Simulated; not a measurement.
Job for the program: R-CCSD(T)/cc-pVDZ on C3H3NO (SMILES c1cnoc1).

Input for the program:
```yaml
crystal:
  periodic: [false, false, false]
  atoms:
    - {symbol: C, position_ang: [0.00877220, 0.73247992, -0.26735734]}
    - {symbol: C, position_ang: [1.08358327, -0.14373547, 0.04012039]}
    - {symbol: N, position_ang: [0.66818000, -1.30443734, 0.46834435]}
    - {symbol: O, position_ang: [-0.72487096, -1.22583736, 0.45551018]}
    - {symbol: C, position_ang: [-1.08624394, -0.01183329, 0.01667255]}
    - {symbol: H, position_ang: [0.05098357, 1.74144511, -0.63597476]}
    - {symbol: H, position_ang: [2.14474363, 0.03555951, -0.03736719]}
    - {symbol: H, position_ang: [-2.14514778, 0.17635893, -0.03994818]}
basis:
  gaussian:
    orbitals: cc-pVDZ
magnetization: {spin_polarized: false}
correlation: {method: ccsd_t, electrons: outside_noble_gas}
scf: {lower_state_search: off}
```

The head of its log:

```
WARN dft: RAYON_NUM_THREADS=1 ignored (pool sized by the plan → 1); use --threads N
Functional definition: HF
these checks for a lower state are left out or cut short: stability, starts, cluster_reference, orbital_swaps, neighbouring_geometries, increment
integrals: 0.08 GiB planned
793 factors; integrals over basis functions are off by at most 1.1e-3 eV
mean field: 0.19 GiB planned
mean field evaluation 1: about -6653.8136 eV, gradient 2.5e1 eV
mean field evaluation 2: about -6654.1123 eV, gradient 2.5e1 eV
mean field evaluation 4: about -6656.0363 eV, gradient 4.0e0 eV
mean field evaluation 8: about -6656.0829 eV, gradient 1.5e-1 eV
mean field -6656.08310225 eV, -244.6065423524 hartree, gradient 1.6e-6 eV, S^2 0.000000; 0 other end points of the search recorded, 0 dependent functions left out
5 core orbitals not correlated
reference -6656.08310225 eV, -244.6065423524 hartree; 13, 13 occupied and 67, 67 virtual orbitals, 793 factors
```

**Question.** What total energy does the run end on?

**Answer.** -245.3990 hartree (reference determinant -244.6065, T1 diagnostic 0.017).
